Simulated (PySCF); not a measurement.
Gas-phase reaction: 3 (CH3)3N + C3H3 (propargyl) ⇌ 3 CH3NH2 + 3 C3H5 (allyl)

Method: PySCF energies plus ideal-gas RRHO corrections (1 bar). S°(298 K) at PBE0/def2-TZVP differs from the NASA 1993 table for C3H5 (allyl) (-17 J/mol/K); whether the harmonic model or the table's entry is off was not settled. † marks an energy on the PBE0/def2-TZVP geometry and frequencies; other levels use their own. MP2 freezes the core. 6-31G* has spherical d functions here. Open shells (unrestricted): C3H3 (propargyl) (multiplicity 2), C3H5 (allyl) (multiplicity 2); the rest are closed-shell singlets. B3LYP is the form with VWN-RPA correlation. MP2 isn't extrapolated to the basis-set limit; its ΔH°(298 K) is 267.0 kJ in def2-SVP and 241.3 kJ in def2-TZVPP. The harmonic model lacks anharmonicity and excited electronic states, which grow with temperature; levels with a mode under 35 cm⁻¹ are left out. Internal rotation in (CH3)3N, CH3NH2 is treated as a harmonic vibration of one conformer, which makes the entropy rough. Warning, spin contamination: C3H3 (propargyl), C3H5 (allyl) (HF/6-31G*, HF/def2-TZVP†, MP2/def2-SVP†, MP2/def2-TZVPP†).

| level | ΔE electronic, kJ | ΔH°(298 K), kJ | ΔS°(298 K), J/K | ΔG°(1600 K), kJ |
|---|---|---|---|---|
| B3LYP/6-31G* | 222 | 199 | 376 | -396 |
| HF/6-31G* | 66 | 33 | 381 | -579 |
| HF/def2-TZVP† | 1 | -19 | 377 | -615 |
| M06-2X/def2-TZVP† | 227 | 207 | 377 | -389 |
| MP2/def2-SVP† | 287 | 267 | 377 | -329 |
| MP2/def2-TZVPP† | 261 | 241 | 377 | -355 |
| PBE/def2-SVP | 223 | 204 | 375 | -388 |
| PBE0/def2-QZVP† | 160 | 140 | 377 | -456 |
| PBE0/def2-SVP† | 217 | 197 | 377 | -399 |
| ωB97M-V/def2-TZVP† | 201 | 181 | 377 | -416 |
ΔH° is lowest at HF/def2-TZVP† and highest at MP2/def2-SVP†. No reference value is set beside these.
